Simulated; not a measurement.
Input (B3LYP/6-311+G**): The .json file is the Basis Set Exchange's 6-311+G**.

Input for the program:
```yaml
crystal:
  periodic: [false, false, false]
  atoms:
    - {symbol: N, position_ang: [0.00000000, 0.00000000, 0.00000000]}
    - {symbol: O, position_ang: [0.00000000, 0.00000000, 1.11537500]}
    - {symbol: O, position_ang: [-0.00000000, -0.00000000, -1.11537500]}
basis:
  gaussian:
    orbitals: 6-311+G__.json
hamiltonian:
  xc: {name: B3LYP}
total_charge: 1
output: {forces: true}
```

Output:

```
Functional definition: B3LYP
integrals: 0.01 GiB planned
560 factors; their error is unknown
mean field: 0.13 GiB planned
mean field evaluation 1: about -5568.2244 eV, gradient 5.5e1 eV
mean field evaluation 2: about -5564.6070 eV, gradient 7.3e1 eV
mean field evaluation 4: about -5572.2483 eV, gradient 7.8e-1 eV
mean field evaluation 8: about -5572.2308 eV, gradient 1.4e-3 eV
mean field -5572.23083848 eV, -204.7757063204 hartree, gradient 3.6e-6 eV, S^2 0.000000; 0 other end points of the search recorded, 0 dependent functions left out
the calculation of the forces begins
reference -5572.23099974 eV, -204.7757122466 hartree; 11, 11 occupied and 55, 55 virtual orbitals, 560 factors
Total energy: -5572.23099974 eV, -204.7757122466 hartree
Atom 0 at     0.000000     0.000000     0.000000 Å, force     0.000000     0.000000    -0.000000 eV/Å
Atom 1 at     0.000000     0.000000     1.115375 Å, force    -0.000000    -0.000000     0.283245 eV/Å
Atom 2 at    -0.000000    -0.000000    -1.115375 Å, force    -0.000000    -0.000000    -0.283245 eV/Å
Dipole moment:    -0.000000     0.000000    -0.000000 e Å
```

The dipole moment of an ion depends on the origin.

The geometry given is a B3LYP-D3(BJ)/def2-TZVP minimum.
